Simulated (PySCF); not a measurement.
Gas-phase reaction: BH₃ + 3 H₂O = B(OH)₃ + 6 H

Computed with PySCF (xtb for GFN2) and rigid-rotor harmonic-oscillator thermochemistry at 1 bar. † marks an energy on the PBE0/def2-TZVP geometry and frequencies; other levels use their own. CCSD(T) freezes the core. 6-31G* has spherical d functions here. Open shells (unrestricted): H (multiplicity 2); the rest are closed-shell singlets. GFN2 has no spin-polarisation term. CCSD(T) isn't extrapolated to the basis-set limit; its ΔH°(298 K) is 799.7 kJ in def2-SVP and 913.9 kJ in def2-TZVPP. The harmonic model lacks anharmonicity and excited electronic states, which grow with temperature; levels with a mode under 35 cm⁻¹ are left out. Internal rotation in B(OH)₃ is treated as a harmonic vibration of one conformer, which makes the entropy rough.

ΔH° and ΔS° at 298 K: BLYP/def2-TZVP† 907 kJ, 204 J/K; CCSD(T)/def2-SVP† 800 kJ, 204 J/K; CCSD(T)/def2-TZVPP† 914 kJ, 204 J/K; GFN2-xTB 1220 kJ, 206 J/K; HF/6-31G* 550 kJ, 203 J/K.

**Question.** With the heat capacities included, give log10 K (1 bar) at 500, 1000, 1200, 1400, 2500 K from BLYP/def2-TZVP†, CCSD(T)/def2-SVP†, CCSD(T)/def2-TZVPP†, GFN2-xTB, HF/6-31G*.

**Answer.** 
```json
[
 {"T (K)": "500", "BLYP/def2-TZVP†": "-83.7", "CCSD(T)/def2-SVP†": "-72.5", "CCSD(T)/def2-TZVPP†": "-84.4", "GFN2-xTB": "-116.3", "HF/6-31G*": "-46.5"},
 {"T (K)": "1000", "BLYP/def2-TZVP†": "-34.9", "CCSD(T)/def2-SVP†": "-29.3", "CCSD(T)/def2-TZVPP†": "-35.2", "GFN2-xTB": "-51.1", "HF/6-31G*": "-16.3"},
 {"T (K)": "1200", "BLYP/def2-TZVP†": "-26.5", "CCSD(T)/def2-SVP†": "-21.8", "CCSD(T)/def2-TZVPP†": "-26.8", "GFN2-xTB": "-40.0", "HF/6-31G*": "-11.1"},
 {"T (K)": "1400", "BLYP/def2-TZVP†": "-20.4", "CCSD(T)/def2-SVP†": "-16.4", "CCSD(T)/def2-TZVPP†": "-20.7", "GFN2-xTB": "-32.0", "HF/6-31G*": "-7.2"},
 {"T (K)": "2500", "BLYP/def2-TZVP†": "-4.0", "CCSD(T)/def2-SVP†": "-1.8", "CCSD(T)/def2-TZVPP†": "-4.2", "GFN2-xTB": "-10.4", "HF/6-31G*": "3.4"}
]
```
